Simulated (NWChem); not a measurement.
System: C3H7FSi; SMILES C=C(C)[SiH2]F

Computed with NWChem. Each level has its own optimisation. Brackets give each atom's bonded neighbours. One conformer.

| level | r C–C [C(CCSi)–C(CHH)] (Å) | r C–H [C(CHH)–H(C)] (Å) | r C–C [C(CCSi)–C(CHHH)] (Å) | r C–Si (Å) | dipole (D) |
|---|---|---|---|---|---|
| Hartree-Fock/STO-3G | 1.312 | 1.083 | 1.529 | 1.858 | 0.91 |
| Hartree-Fock/3-21G | 1.322 | 1.075 | 1.518 | 1.884 | 2.27 |
| PBE0/def2-SVP | 1.342 | 1.096 | 1.502 | 1.866 | 1.79 |
